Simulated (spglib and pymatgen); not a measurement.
## MnCO3 in P-1

Space group P-1 (No. 2); a = 3.8514 Å, b = 4.8673 Å, c = 6.2000 Å, α = 89.54°, β = 73.79°, γ = 89.89°

```csv
atom,site,symmetry,x,y,z
Mn,2i,1,0.4919,0.1867,0.7502
C,2i,1,0.0011,0.3122,0.2499
O,2i,1,0.0082,0.5791,0.2488
O,2i,1,0.2597,0.1739,0.1159
O,2i,1,0.7337,0.1806,0.3844
```

List all atoms of the conventional cell.

10 atoms, in fractional coordinates:

```json
[
 {"atom": "Mn", "x": "0.4919", "y": "0.1867", "z": "0.7502"},
 {"atom": "Mn", "x": "0.5081", "y": "0.8133", "z": "0.2498"},
 {"atom": "C", "x": "0.0011", "y": "0.3122", "z": "0.2499"},
 {"atom": "C", "x": "0.9989", "y": "0.6878", "z": "0.7501"},
 {"atom": "O", "x": "0.0082", "y": "0.5791", "z": "0.2488"},
 {"atom": "O", "x": "0.9918", "y": "0.4209", "z": "0.7512"},
 {"atom": "O", "x": "0.2597", "y": "0.1739", "z": "0.1159"},
 {"atom": "O", "x": "0.7403", "y": "0.8261", "z": "0.8841"},
 {"atom": "O", "x": "0.2663", "y": "0.8194", "z": "0.6156"},
 {"atom": "O", "x": "0.7337", "y": "0.1806", "z": "0.3844"}
]
```

The structure is the DFT-relaxed one (GGA, GGA+U or r2SCAN) of Materials Project entry mp-1078473. (spglib and pymatgen; tolerance 0.01 Å.)
